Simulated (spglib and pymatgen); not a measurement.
Total pair distribution g(r) of the ideal crystal, all pairs weighted alike, broadened by a Gaussian of σ = 0.08 Å:

(r (Å), g(r)): (2.1, 0.00); (2.2, 0.20); (2.3, 2.21); (2.4, 5.33); (2.5, 2.87); (2.6, 0.41); (2.7, 0.79); (2.8, 2.00); (2.9, 1.13); (3.0, 0.89); (3.1, 2.14); (3.2, 1.26); (3.3, 0.15); (3.4, 0.00); (3.5, 0.00); (3.6, 0.00); (3.7, 0.04); (3.8, 0.36); (3.9, 0.70); (4.0, 0.40); (4.1, 1.34); (4.2, 2.98); (4.3, 1.44); (4.4, 0.21); (4.5, 0.71); (4.6, 1.89); (4.7, 1.93); (4.8, 2.46); (4.9, 1.93); (5.0, 0.44); (5.1, 0.02); (5.2, 0.02); (5.3, 0.36); (5.4, 1.33); (5.5, 1.16); (5.6, 0.77); (5.7, 0.90); (5.8, 0.56); (5.9, 0.33); (6.0, 0.61)

### Question
To which candidate does the pair distribution belong?
A. Ni3Ge, Pm-3m (No. 221), a = b = c = 3.5303 Å, α = β = γ = 90.00°
B. Ni2Ge, P6₃/mmc (No. 194), a = b = 3.9798 Å, c = 5.0239 Å, α = β = 90.00°, γ = 120.00°
C. SiNi3, Pm-3m (No. 221), a = b = c = 3.4637 Å, α = β = γ = 90.00°
D. CaNi5, P6/mmm (No. 191), a = b = 4.8749 Å, c = 3.8951 Å, α = β = 90.00°, γ = 120.00°

### Answer
D, CaNi5, P6/mmm (No. 191), a = b = 4.8749 Å, c = 3.8951 Å, α = β = 90.00°, γ = 120.00°

Other candidates: Ni3Ge, DFT-relaxed, Materials Project mp-21008; Ni2Ge, DFT-relaxed, Materials Project mp-1594; SiNi3, DFT-relaxed, Materials Project mp-828.

The structure is the DFT-relaxed one (GGA, GGA+U or r2SCAN) of Materials Project entry mp-774. Analysis: spglib and pymatgen, 0.01 Å.
